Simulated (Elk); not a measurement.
# How far to go with the k-point mesh at a smearing width of 0.05 eV: MgCd (P4mm, 2 atoms in the cell)

```
CELL_PARAMETERS angstrom
      3.49046     0.00000     0.00000
      0.00000     3.49046     0.00000
      0.00000     0.00000     3.49046
ATOMIC_POSITIONS crystal
  Mg 0.50000 0.50000 0.51433
  Cd 0.00000 0.00000 0.00000
```

Level of theory: LDA (PW92), all-electron FP-LAPW, Elk's shipped species files, default APW+lo basis in Elk 10.2.4.

Base settings: swidth = 0.00367493 Ha; ngridk = 5 5 5; maxscl = 100.

In this ladder: swidth = 0.00183747 Ha.

The second cell is the first with its lattice scaled by 0.98.

Only quantities that move along the ladder and can be compared are tabulated.

Core times come from one kind of shared machine, to one figure; runs under 30 s give none.

The starting cell comes from a database of computed structures (which also holds hypothetical and non-ambient phases and stackings), without a prior relaxation at this level. Its lattice was rescaled by up to half a per cent. One atom was moved a little off its site on purpose. Values depend on the basis (sphere radii, cutoffs, local orbitals), which need not be converged. Without a gap this mesh is coarse (it stands for a supercell whose shortest vector is 17 Å).

| ngridk | free energy less the last step's (meV/atom) | energy of the compressed cell less the first (meV/atom) | core time / last (rough) |
|---|---|---|---|
| 4 4 4 | 66.67 | -16.71 | – |
| 5 5 5 | -34.08 | -10.23 | – |
| 6 6 6 | -12.05 | -24.45 | – |
| 7 7 7 | -6.54 | -24.35 | – |
| 9 9 9 | 3.52 | -20.06 | – |
| 10 10 10 | -6.79 | -20.79 | 0.1 |
| 13 13 13 | 1.77 | -20.36 | 0.2 |
| 15 15 15 | -2.25 | -20.88 | 0.3 |
| 18 18 18 | -0.25 | -20.95 | 0.6 |
| 22 22 22 | 0.00 | -20.52 | 1 |

Coarsest ngridk that holds the energy of the compressed cell less the first within 1 meV/atom of the last step, with all finer ones: 9 9 9; the step before is off by 3.8 meV/atom.

Coarsest ngridk that holds the free energy within 5 meV/atom of the last step, with all finer ones: 13 13 13, at about 0.2 of the last step's time; the step before is off by 6.8 meV/atom.

The energy difference between the two cells stays within 1 meV/atom of the last step's from 9 9 9 on, the total only from 18 18 18 on: much of the error is common to both cells and cancels.

Two neighbours can agree and both be off: 6 6 6 and 7 7 7 differ by 0.10 meV/atom in the energy of the compressed cell less the first, yet lie about 3.8 meV/atom from the last step.
